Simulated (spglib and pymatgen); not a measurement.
Space group F-43m (No. 216); a = b = c = 7.306 Å, α = β = γ = 90.00°

| atom | site | symmetry | x | y | z |
|---|---|---|---|---|---|
| Tb | 4b | -43m | 0.5000 | 0.5000 | 0.5000 |
| Ho | 4c | -43m | 0.2500 | 0.2500 | 0.2500 |
| Fe | 16e | .3m | 0.8750 | 0.8750 | 0.8750 |

Problem. Generate every atomic position in the conventional cell.

Solution. 24 atoms, in fractional coordinates:

| atom | x | y | z |
|---|---|---|---|
| Tb | 0.0000 | 0.0000 | 0.5000 |
| Tb | 0.0000 | 0.5000 | 0.0000 |
| Tb | 0.5000 | 0.0000 | 0.0000 |
| Tb | 0.5000 | 0.5000 | 0.5000 |
| Ho | 0.2500 | 0.2500 | 0.2500 |
| Ho | 0.2500 | 0.7500 | 0.7500 |
| Ho | 0.7500 | 0.2500 | 0.7500 |
| Ho | 0.7500 | 0.7500 | 0.2500 |
| Fe | 0.1250 | 0.1250 | 0.8750 |
| Fe | 0.1250 | 0.3750 | 0.6250 |
| Fe | 0.1250 | 0.6250 | 0.3750 |
| Fe | 0.1250 | 0.8750 | 0.1250 |
| Fe | 0.3750 | 0.1250 | 0.6250 |
| Fe | 0.3750 | 0.3750 | 0.8750 |
| Fe | 0.3750 | 0.6250 | 0.1250 |
| Fe | 0.3750 | 0.8750 | 0.3750 |
| Fe | 0.6250 | 0.1250 | 0.3750 |
| Fe | 0.6250 | 0.3750 | 0.1250 |
| Fe | 0.6250 | 0.6250 | 0.8750 |
| Fe | 0.6250 | 0.8750 | 0.6250 |
| Fe | 0.8750 | 0.1250 | 0.1250 |
| Fe | 0.8750 | 0.3750 | 0.3750 |
| Fe | 0.8750 | 0.6250 | 0.6250 |
| Fe | 0.8750 | 0.8750 | 0.8750 |

Structure: Materials Project mp-1217473, relaxed with DFT. Worked out with spglib and pymatgen to 0.01 Å.
